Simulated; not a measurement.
Input file for the program: R-B3LYP/def2-TZVPP on CH4O2Pb (SMILES C[O][Pb][OH]), a point of a torsion scan. Elements past Kr take the def2 small-core potentials; no spin–orbit coupling.

Input for the program:
```yaml
crystal:
  periodic: [false, false, false]
  atoms:
    - {symbol: C, position_ang: [-1.38862407, 0.13834406, 0.45465672]}
    - {symbol: O, position_ang: [-0.37176419, 0.88583693, 1.02302109]}
    - {symbol: Pb, position_ang: [0.23701281, 2.72395576, 1.79388810]}
    - {symbol: O, position_ang: [-1.42918692, 4.01254753, 1.63837602]}
    - {symbol: H, position_ang: [-1.07844710, -0.21995754, -0.53549520]}
    - {symbol: H, position_ang: [-2.31535783, 0.71465736, 0.33803441]}
    - {symbol: H, position_ang: [-1.60290557, -0.73631004, 1.08241434]}
    - {symbol: H, position_ang: [-2.29633966, 3.82613134, 1.29196789]}
basis:
  gaussian:
    orbitals: def2-TZVPP
hamiltonian:
  xc: {name: B3LYP}
scf: {lower_state_search: off}
```

Question: Give the final energy of this run.

Answer: -384.0203 hartree.

Question: How many basis functions does it have, and what does it roughly cost on one machine?

Answer: 199 functions; around 7 core-seconds (rough).
